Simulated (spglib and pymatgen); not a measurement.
## EuNi5: one structure

An unreduced description of a crystal follows.

```
CELL_PARAMETERS angstrom
     -3.15677    -1.63873    -1.58885
      1.00878     1.46938     6.03120
     -0.60422     3.96100    -2.88487
ATOMIC_POSITIONS crystal
  Eu 0.26508 0.65022 0.82601
  Ni 0.59841 0.98355 0.49267
  Ni 0.26508 0.15022 0.32601
  Ni 0.93175 0.31689 0.15934
  Ni 0.26508 0.15022 0.82601
  Ni 0.76508 0.65022 0.32601
```

### Question
What is the symmetry of this crystal? Give space group, standard cell and sites.

### Answer
Hexagonal, point group 6/mmm, Pearson symbol hP6; the primitive cell holds 6 atoms. Sites, in one of the equivalent choices of origin:

Space group P6/mmm (No. 191); a = b = 4.937 Å, c = 3.896 Å, α = β = 90.00°, γ = 120.00°

```tsv
atom	site	symmetry	x	y	z
Eu	1a	6/mmm	0.0000	0.0000	0.0000
Ni	3g	mmm	0.5000	0.5000	0.5000
Ni	2c	-6m2	0.3333	0.6667	0.0000
```

Structure: Materials Project mp-22311, relaxed with DFT. Analysis: spglib and pymatgen, 0.01 Å.
